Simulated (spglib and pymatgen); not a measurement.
# Li2Nd2Si3: one structure

Here is the system:

```xyz
14
Lattice="2.2087 -9.2525 0.0000 2.2087 9.2525 0.0000 0.0000 0.0000 6.8121" Properties=species:S:1:pos:R:3 pbc="T T T"
Li     2.2087     5.7591     0.4059
Li     2.2087    -5.7591     6.4061
Li     2.2087    -5.7591     3.8120
Li     2.2087     5.7591     3.0001
Nd     2.2087     2.9336     1.7030
Nd     2.2087    -2.9336     5.1090
Nd     2.2087    -0.9673     1.7030
Nd     2.2087     0.9673     5.1090
Si     2.2087    -4.0648     1.7030
Si     2.2087     4.0648     5.1090
Si     2.2087     8.1894     6.2960
Si     2.2087    -8.1894     0.5161
Si     2.2087    -8.1894     2.8899
Si     2.2087     8.1894     3.9221
```

Task: Reduce this cell to its standard setting and name the space group.

Result: Orthorhombic, point group mmm, Pearson symbol oS28; the primitive cell holds 14 atoms. Sites, in one of the equivalent choices of origin:

Space group Cmcm (No. 63); a = 4.417 Å, b = 18.505 Å, c = 6.812 Å, α = 90.00°, β = 90.00°, γ = 90.00°

```json
[
 {"atom": "Li", "site": "8f", "symmetry": "m..", "x": "0.0000", "y": "0.1888", "z": "0.5596"},
 {"atom": "Nd", "site": "4c", "symmetry": "m2m", "x": "0.0000", "y": "0.6585", "z": "0.2500"},
 {"atom": "Nd", "site": "4c", "symmetry": "m2m", "x": "0.0000", "y": "0.4477", "z": "0.2500"},
 {"atom": "Si", "site": "4c", "symmetry": "m2m", "x": "0.0000", "y": "0.2803", "z": "0.2500"},
 {"atom": "Si", "site": "8f", "symmetry": "m..", "x": "0.0000", "y": "0.0575", "z": "0.0758"}
]
```

Coordinates from mp-571109 of the Materials Project (computed, not measured). By spglib and pymatgen, symprec 0.01 Å.
